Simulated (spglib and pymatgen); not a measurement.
# Rb6Ge2O7 in P2₁/c

Space group P2₁/c (No. 14); a = 6.842 Å, b = 9.440 Å, c = 11.559 Å, α = 90.00°, β = 124.82°, γ = 90.00°

| atom | site | symmetry | x | y | z |
|---|---|---|---|---|---|
| Rb | 4e | 1 | 0.3993 | 0.2147 | 0.2791 |
| Rb | 4e | 1 | 0.0354 | 0.1475 | 0.4165 |
| Rb | 4e | 1 | 0.7923 | 0.0263 | 0.0437 |
| Ge | 4e | 1 | 0.6779 | 0.3616 | 0.1280 |
| O | 4e | 1 | 0.4922 | 0.2118 | 0.0646 |
| O | 2d | -1 | 0.5000 | 0.0000 | 0.5000 |
| O | 4e | 1 | 0.2565 | 0.9168 | 0.2087 |
| O | 4e | 1 | 0.0670 | 0.8392 | 0.3723 |

### Question
Decompose the zone-centre vibrations into irreducible representations and say which are IR or Raman active.

### Answer
Point group 2/m, 30 atoms in the primitive cell, 90 modes. Γ = 21Ag + 21Bg + 24Au + 24Bu. Acoustic: Au + 2Bu. IR active: 23Au + 22Bu. Raman active: 21Ag + 21Bg. Silent: none. (Labels as in phonopy's character tables, standard setting.)

Structure: Materials Project mp-18224, relaxed with DFT. Analysis: spglib and pymatgen, 0.01 Å.
